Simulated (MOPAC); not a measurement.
Job for MOPAC: AM1 on PH3 (SMILES P).

```
AM1 1SCF PRECISE CHARGE=0 THREADS=1
H3P

P     -0.24574023 1    -0.09857167 1     0.36338378 1
H      0.62911160 1    -1.20414903 1     0.49038457 1
H     -1.41156974 1    -0.86927398 1     0.58844058 1
H     -0.33038640 1    -0.20011901 1    -1.05035054 1
```

The log:

```
*******************************************************************************
 **                                                                           **
 **                              MOPAC v23.2.5                                **
 **                                                                           **
 *******************************************************************************
 ** MOPAC's Digital Object Identifier: https://doi.org/10.5281/zenodo.6511958 **
 **                                                                           **
 ** Please cite the open-source release paper for use of this MOPAC version:  **
 ** J. E. Moussa and J. J. P. Stewart (2026)                                  **
 ** MOPAC: An open-source semiempirical molecular orbital program             **
 ** J. Open Source Softw., 11(119), 8025, https://doi.org/10.21105/joss.08025 **
 *******************************************************************************

                              AM1 CALCULATION RESULTS

 *******************************************************************************
 *  AM1        - The AM1 Hamiltonian to be used
 *
 *
 *
 *                 CHARGE ON SYSTEM = 0
 *
 *
 *
 *  PRECISE    - TIGHTER CRITERIA TO BE USED
 *  1SCF       - DO 1 SCF AND THEN STOP
 *  THREADS=1  - MULTI-THREADING NOT USED
 *  T=         - A TIME OF 172800.0 SECONDS REQUESTED
 *  DUMP=N     - RESTART FILE WRITTEN EVERY 7200.0 SECONDS REQUESTED
 *******************************************************************************
AM1 1SCF PRECISE CHARGE=0 THREADS=1
 H3P

   ATOM   CHEMICAL          X               Y               Z
  NUMBER   SYMBOL      (ANGSTROMS)     (ANGSTROMS)     (ANGSTROMS)

     1       P         -0.24574023  *  -0.09857167  *   0.36338378  *
     2       H          0.62911160  *  -1.20414903  *   0.49038457  *
     3       H         -1.41156974  *  -0.86927398  *   0.58844058  *
     4       H         -0.33038640  *  -0.20011901  *  -1.05035054  *



          CARTESIAN COORDINATES

    NO.       ATOM           X           Y           Z

     1         P         -0.2457     -0.0986      0.3634
     2         H          0.6291     -1.2041      0.4904
     3         H         -1.4116     -0.8693      0.5884
     4         H         -0.3304     -0.2001     -1.0504

  H: (AM1): M.J.S. DEWAR ET AL, J. AM. CHEM. SOC. 107 3902-3909 (1985)
  P: (AM1): M.J.S.DEWAR, JIE, C, THEOCHEM, 187, 1 (1989)

           Empirical Formula: H3 P  =     4 atoms



      MOLECULAR POINT GROUP   :   C3v


      RHF CALCULATION, NO. OF DOUBLY OCCUPIED LEVELS = 4


 -------------------------------------------------------------------------------
 AM1 1SCF PRECISE CHARGE=0 THREADS=1
 H3P



     1SCF WAS SPECIFIED, SO BFGS WAS NOT USED
     SCF FIELD WAS ACHIEVED


                              AM1 CALCULATION
                                                       MOPAC v23.2.5 Linux




          FINAL HEAT OF FORMATION =         12.43537 KCAL/MOL =      52.02958 KJ/MOL


          COSMO AREA              =         62.23 SQUARE ANGSTROMS
          COSMO VOLUME            =         44.47 CUBIC ANGSTROMS

          IONIZATION POTENTIAL    =         10.554814 EV
          HOMO LUMO ENERGIES (EV) =        -10.555  1.207
          NO. OF FILLED LEVELS    =          4
          MOLECULAR WEIGHT        =         33.9975         POINT GROUP:  C3v

          MOLECULAR DIMENSIONS (Angstroms)

            Atom       Atom       Distance
            H     4    H     2     2.07427
            H     3    H     2     1.79404
            H     4    P     1     0.75866


          SCF CALCULATIONS        =          1





   ATOM   CHEMICAL          X               Y               Z
  NUMBER   SYMBOL      (ANGSTROMS)     (ANGSTROMS)     (ANGSTROMS)

     1       P         -0.24574023  *  -0.09857167  *   0.36338378  *
     2       H          0.62911160  *  -1.20414903  *   0.49038457  *
     3       H         -1.41156974  *  -0.86927398  *   0.58844058  *
     4       H         -0.33038640  *  -0.20011901  *  -1.05035054  *

                             CARTESIAN COORDINATES

   1    P       -0.245740230    -0.098571670     0.363383780
   2    H        0.629111600    -1.204149030     0.490384570
   3    H       -1.411569740    -0.869273980     0.588440580
   4    H       -0.330386400    -0.200119010    -1.050350540


           Empirical Formula: H3 P  =     4 atoms



      MOLECULAR POINT GROUP   :   C3v


                  EIGENVALUES
 -20.91537 -12.74491 -12.73533 -10.55481   1.20703   1.66925   1.68023


              NET ATOMIC CHARGES AND DIPOLE CONTRIBUTIONS

  ATOM NO.   TYPE          CHARGE      No. of ELECS.   s-Pop       p-Pop
    1          P          -0.076284        5.0763     1.81168     3.26460
    2          H           0.025264        0.9747     0.97474
    3          H           0.025262        0.9747     0.97474
    4          H           0.025758        0.9742     0.97424
 DIPOLE           X         Y         Z       TOTAL
 POINT-CHG.    -0.046    -0.240    -0.132     0.278
 HYBRID        -0.341    -1.797    -0.957     2.065
 SUM           -0.387    -2.037    -1.090     2.343


          ATOMIC ORBITAL ELECTRON POPULATIONS

     Atom    s        px        py        pz
    1  P   1.81168   1.03772   1.15791   1.06897
    2  H   0.97474
    3  H   0.97474
    4  H   0.97424

 **********************
 *                    *
 * JOB ENDED NORMALLY *
 *                    *
 **********************




 == MOPAC DONE ==
```

The run finished.

Cost: about 0.020 core-seconds (a rough figure).
